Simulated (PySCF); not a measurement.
Gas-phase reaction: B3O3F3 + 2 BH2 → BF3.H2O + 2 B2O + 2 H

Computed with PySCF and rigid-rotor harmonic-oscillator thermochemistry at 1 bar. † marks an energy on the PBE0/def2-TZVP geometry and frequencies; other levels use their own. Open shells (unrestricted): BH2 (multiplicity 2), H (multiplicity 2); the rest are closed-shell singlets. Adducts (BF3.H2O) have no counterpoise correction, and HF, PBE, BLYP, B3LYP and PBE0 lack dispersion. BF3.H2O: computed as isolated molecules; such fragments, hydroxides, amides, oligomers or adducts are transient or little studied in the gas. Strong static correlation: B2O.

HF/def2-TZVP† gives ΔH°(298 K) = 1096 kJ.

Task: What do PBE0/def2-SVP†, PBE/def2-SVP, PBE/def2-TZVP† give?

Result: PBE0/def2-SVP†: 1218 kJ; PBE/def2-SVP: 1191 kJ; PBE/def2-TZVP†: 1156 kJ. For scale, ΔH°(298 K) is 1096 kJ at this level, 1098 kJ at ωB97M-V/def2-TZVP†, and runs from 1096 to 1299 kJ over the 18 levels computed.
